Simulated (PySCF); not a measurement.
Gas-phase reaction: 3 Te(CH₃)₂ ⇌ 3 H₂Te + 2 C₃H₆ (propylene)

Computed with PySCF and rigid-rotor harmonic-oscillator thermochemistry at 1 bar. † marks an energy on the PBE0/def2-TZVP geometry and frequencies. MP2 freezes the core. All species are closed-shell singlets. B3LYP is the form with VWN-RPA correlation. Te: scalar-relativistic def2 core potential, no spin-orbit coupling. MP2 isn't extrapolated to the basis-set limit; its ΔH°(298 K) is 116.7 kJ in def2-SVP and 210.0 kJ in def2-TZVPP. The harmonic model lacks anharmonicity and excited electronic states, which grow with temperature; levels with a mode under 35 cm⁻¹ are left out. Internal rotation in C₃H₆ (propylene) is treated as a harmonic vibration of one conformer, which makes the entropy rough. Soft modes under 120 cm⁻¹ make the harmonic entropy rough for Te(CH₃)₂.

ΔH° and ΔS° at 298 K: B3LYP/def2-TZVP† 125 kJ, 271 J/K; MP2/def2-SVP† 117 kJ, 271 J/K; MP2/def2-TZVPP† 210 kJ, 271 J/K; PBE0/def2-QZVP† 176 kJ, 271 J/K; ωB97M-V/def2-TZVP† 163 kJ, 271 J/K.

Problem. With the heat capacities included, give log10 K (1 bar) at 1000, 1400, 1600, 1800, 2000 K from B3LYP/def2-TZVP†, MP2/def2-SVP†, MP2/def2-TZVPP†, PBE0/def2-QZVP†, ωB97M-V/def2-TZVP†.

Solution. 
| T (K) | B3LYP/def2-TZVP† | MP2/def2-SVP† | MP2/def2-TZVPP† | PBE0/def2-QZVP† | ωB97M-V/def2-TZVP† |
|---|---|---|---|---|---|
| 1000 | 7.2 | 7.7 | 2.8 | 4.6 | 5.3 |
| 1400 | 8.9 | 9.2 | 5.7 | 7.0 | 7.5 |
| 1600 | 9.4 | 9.7 | 6.6 | 7.7 | 8.2 |
| 1800 | 9.8 | 10.0 | 7.3 | 8.3 | 8.7 |
| 2000 | 10.0 | 10.3 | 7.8 | 8.7 | 9.0 |
